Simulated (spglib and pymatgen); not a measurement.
Space group P-1 (No. 2); a = 6.6917 Å, b = 7.5780 Å, c = 7.6846 Å, α = 77.33°, β = 82.87°, γ = 78.03°

| atom | site | symmetry | x | y | z |
|---|---|---|---|---|---|
| W | 2i | 1 | 0.1478 | 0.2470 | 0.1921 |
| S | 2i | 1 | 0.6406 | 0.0002 | 0.7740 |
| Cl | 2i | 1 | 0.8543 | 0.1601 | 0.1442 |
| Cl | 2i | 1 | 0.0055 | 0.2636 | 0.4752 |
| Cl | 2i | 1 | 0.1845 | 0.3523 | 0.8842 |
| Cl | 2i | 1 | 0.3375 | 0.4574 | 0.2156 |

Task: Compute the powder pattern for neutron radiation (λ = 1.5401 Å).

Result: Simulated powder pattern, neutron, λ = 1.5401 Å (kinematic, ideal powder, no thermal factors, coherent scattering alone; the 30 strongest lines at most, above 1 %, up to 2θ = 90°):

```tsv
2θ (°)	d (Å)	I/Imax (%)	hkl
11.83	7.472	22	(001)
12.17	7.264	21	(010)
13.56	6.524	65	(100)
15.20	5.821	30	(011)
26.47	3.364	36	(102)
30.28	2.949	100	(1 -2 0)
30.68	2.911	55	(022)
30.76	2.903	73	(-2 0 1)
30.82	2.898	28	(122)
30.89	2.892	67	(1 2 -1)
32.85	2.724	58	(221)
34.95	2.564	45	(202)
36.02	2.491	49	(003)
39.74	2.265	44	(-1 0 3)
43.66	2.071	33	(321)
48.13	1.888	34	(141)
50.79	1.796	30	(1 -2 3)
51.31	1.779	23	(241)+(042)
53.24	1.719	32	(-2 2 3)
53.28	1.717	33	(224)
54.01	1.696	27	(-3 2 1)
54.25	1.689	22	(0 -4 1)
55.16	1.663	38	(3 2 -2)+(3 3 -1)
56.49	1.627	30	(-1 4 2)
56.70	1.622	23	(401)
59.49	1.552	29	(3 -2 2)
62.26	1.489	24	(144)
64.08	1.452	22	(-4 0 2)
64.36	1.446	23	(2 4 -2)
79.44	1.205	29	(-1 0 6)+(2 -2 5)
```

The structure is the DFT-relaxed one (GGA, GGA+U or r2SCAN) of Materials Project entry mp-979414. Worked out with spglib and pymatgen to 0.01 Å.
